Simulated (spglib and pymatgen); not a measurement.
Space group P6₃/mmc (No. 194); a = 5.482 Å, b = 5.482 Å, c = 4.366 Å, α = 90.00°, β = 90.00°, γ = 120.00°

```
atom  site  symmetry       x       y       z
----  ----  --------  ------  ------  ------
Tc      2d      -6m2  0.6667  0.3333  0.2500
Ir      6h       mm2  0.1665  0.3329  0.2500
```

In a 2×2×2 supercell of the conventional cell, repeated periodically, the Tc atom at (0.6667, 0.3333, 0.2500) of the first cell is replaced by Sc; no atom relaxes.

**Question.** What space group results, and how do the sites split?

**Answer.** Hexagonal, point group -6m2 (order 12, from 24), Pearson symbol hP64. Geometry alone; nothing is said of energy. Sites in one of the equivalent settings:

Space group P-6m2 (No. 187); a = b = 10.9650 Å, c = 8.7319 Å, α = β = 90.00°, γ = 120.00°

```json
[
 {"atom": "Tc", "site": "6n", "symmetry": ".m.", "x": "0.3333", "y": "0.1667", "z": "0.2500"},
 {"atom": "Tc", "site": "2h", "symmetry": "3m.", "x": "0.3333", "y": "0.6667", "z": "0.2500"},
 {"atom": "Sc", "site": "1a", "symmetry": "-6m2", "x": "0.0000", "y": "0.0000", "z": "0.0000"},
 {"atom": "Tc", "site": "1b", "symmetry": "-6m2", "x": "0.0000", "y": "0.0000", "z": "0.5000"},
 {"atom": "Tc", "site": "3j", "symmetry": "mm2", "x": "0.0000", "y": "0.5000", "z": "0.0000"},
 {"atom": "Tc", "site": "3k", "symmetry": "mm2", "x": "0.5000", "y": "0.5000", "z": "0.5000"},
 {"atom": "Ir", "site": "6l", "symmetry": "m..", "x": "0.0002", "y": "0.2501", "z": "0.0000"},
 {"atom": "Ir", "site": "6m", "symmetry": "m..", "x": "0.0002", "y": "0.2501", "z": "0.5000"},
 {"atom": "Ir", "site": "3j", "symmetry": "mm2", "x": "0.5002", "y": "0.2501", "z": "0.0000"},
 {"atom": "Ir", "site": "3k", "symmetry": "mm2", "x": "0.5002", "y": "0.2501", "z": "0.5000"},
 {"atom": "Ir", "site": "3j", "symmetry": "mm2", "x": "0.2499", "y": "0.4998", "z": "0.0000"},
 {"atom": "Ir", "site": "3k", "symmetry": "mm2", "x": "0.2499", "y": "0.4998", "z": "0.5000"},
 {"atom": "Ir", "site": "6n", "symmetry": ".m.", "x": "0.0834", "y": "0.1669", "z": "0.2500"},
 {"atom": "Ir", "site": "12o", "symmetry": "1", "x": "0.0834", "y": "0.4166", "z": "0.2500"},
 {"atom": "Ir", "site": "6n", "symmetry": ".m.", "x": "0.5834", "y": "0.1669", "z": "0.2500"}
]
```

The structure is the DFT-relaxed one (GGA, GGA+U or r2SCAN) of Materials Project entry mp-867345. By spglib and pymatgen, symprec 0.01 Å.
